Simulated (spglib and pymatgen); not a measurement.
Space group Cc (No. 9); a = 18.405 Å, b = 7.349 Å, c = 10.875 Å, α = 90.00°, β = 93.24°, γ = 90.00°

```
atom  site  symmetry       x       y       z
----  ----  --------  ------  ------  ------
Li      4a         1  0.1456  0.6730  0.4124
Li      4a         1  0.4336  0.3494  0.3356
Li      4a         1  0.0042  0.3137  0.1977
Li      4a         1  0.2875  0.6714  0.1149
Mn      4a         1  0.2173  0.1471  0.2590
Sn      4a         1  0.3592  0.1691  0.9701
Sn      4a         1  0.0765  0.1559  0.5383
Se      4a         1  0.4703  0.1610  0.1355
Se      4a         1  0.1158  0.3346  0.3500
Se      4a         1  0.1788  0.1763  0.7088
Se      4a         1  0.3929  0.6666  0.2784
Se      4a         1  0.2545  0.3294  0.0733
Se      4a         1  0.3247  0.1611  0.4165
Se      4a         1  0.0369  0.1681  0.9977
```

Question: With the formal charges Li +1, Mn +2, Sn +4, Se -2, give the electrostatic site potentials and the Ewald energy per formula unit.

Answer: Ewald energy -288.35 eV per Li4MnSn2Se7 (-27821 kJ/mol). Potentials: Li (4a at 0.146, 0.673, 0.412) -13.19 V, Li (4a at 0.434, 0.349, 0.336) -12.58 V, Li (4a at 0.004, 0.314, 0.198) -12.66 V, Li (4a at 0.287, 0.671, 0.115) -13.24 V, Mn (4a) -18.25 V, Sn (4a at 0.359, 0.169, 0.970) -29.14 V, Sn (4a at 0.076, 0.156, 0.538) -28.78 V, Se (4a at 0.470, 0.161, 0.135) 19.83 V, Se (4a at 0.116, 0.335, 0.350) 17.87 V, Se (4a at 0.179, 0.176, 0.709) 18.93 V, Se (4a at 0.393, 0.667, 0.278) 17.97 V, Se (4a at 0.254, 0.329, 0.073) 17.72 V, Se (4a at 0.325, 0.161, 0.416) 18.22 V, Se (4a at 0.037, 0.168, 0.998) 17.88 V (zero of potential: the cell average). This is the point-charge term alone, without repulsion, polarisation or covalency.

The structure is the DFT-relaxed one (GGA, GGA+U or r2SCAN) of Materials Project entry mp-1192737. Analysis: spglib and pymatgen, 0.01 Å.
